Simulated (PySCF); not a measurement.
Gas-phase reaction: SnCl4 + H2 ⇌ SnH2Cl2 + 2 Cl

Computed with PySCF and rigid-rotor harmonic-oscillator thermochemistry at 1 bar. † marks an energy on the PBE0/def2-TZVP geometry and frequencies. MP2 and CCSD(T) freeze the core. Open shells (unrestricted): Cl (multiplicity 2, electronic degeneracy 6); the rest are closed-shell singlets. Spin-orbit splitting is ignored; it lowers the true energy and changes the entropy of Cl. Sn: scalar-relativistic def2 core potential, no spin-orbit coupling. SnH2Cl2: computed as isolated molecules; such fragments, hydroxides, amides, oligomers or adducts are transient or little studied in the gas. MP2 isn't extrapolated to the basis-set limit; its ΔH°(298 K) is 527.7 kJ in def2-SVP and 576.0 kJ in def2-TZVPP. CCSD(T) isn't extrapolated to the basis-set limit; its ΔH°(298 K) is 495.8 kJ in def2-SVP and 532.2 kJ in def2-TZVPP. The harmonic model lacks anharmonicity and excited electronic states, which grow with temperature; levels with a mode under 35 cm⁻¹ are left out. Soft modes under 120 cm⁻¹ make the harmonic entropy rough for SnCl4, SnH2Cl2.

| level | ΔE electronic, kJ | ΔH°(298 K), kJ | ΔS°(298 K), J/K | ΔG°(2500 K), kJ |
|---|---|---|---|---|
| BLYP/def2-TZVP† | 527 | 527 | 153 | 155 |
| CCSD(T)/def2-TZVPP† | 532 | 532 | 153 | 160 |
| MP2/def2-SVP† | 528 | 528 | 153 | 156 |
| PBE/def2-TZVP† | 565 | 565 | 153 | 193 |
| PBE0/def2-QZVP† | 549 | 549 | 153 | 176 |
| LDA/def2-TZVP† | 633 | 633 | 153 | 261 |
| ωB97M-V/def2-TZVP† | 561 | 561 | 153 | 189 |
ΔH° is lowest at BLYP/def2-TZVP† and highest at LDA/def2-TZVP†. No reference value is set beside these.
